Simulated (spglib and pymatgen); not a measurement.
## NaYF4 in P4/mmm

Space group P4/mmm (No. 123); a = b = 3.7810 Å, c = 5.4266 Å, α = β = γ = 90.00°

```csv
atom,site,symmetry,x,y,z
Na,1a,4/mmm,0.0000,0.0000,0.0000
Y,1d,4/mmm,0.5000,0.5000,0.5000
F,4i,2mm.,0.0000,0.5000,0.2661
```

**Question.** What layers does a cut along (001) meet, and what is the surface unit cell?

**Answer.** Surface mesh 3.781 Å × 3.781 Å, angle 90.0°, area 14.30 Å². The stacking repeats (up to a lateral shift) every 5.427 Å. Layers (atoms within 0.1 Å grouped), per mesh:

```json
[
 {"layer": "1", "height (Å)": "0.00", "atoms": "F2", "formal charge": "-2", "gap to next (Å)": "1.27"},
 {"layer": "2", "height (Å)": "1.27", "atoms": "Y", "formal charge": "+3", "gap to next (Å)": "1.27"},
 {"layer": "3", "height (Å)": "2.54", "atoms": "F2", "formal charge": "-2", "gap to next (Å)": "1.44"},
 {"layer": "4", "height (Å)": "3.98", "atoms": "Na", "formal charge": "+1", "gap to next (Å)": "1.44"}
]
```

With formal charges Na +1, Y +3, F -1: every repeat unit of whole layers carries a dipole, Tasker type III (polar); the ideal cut needs charge compensation.

The structure is the DFT-relaxed one (GGA, GGA+U or r2SCAN) of Materials Project entry mp-1220682. Worked out with spglib and pymatgen to 0.01 Å.
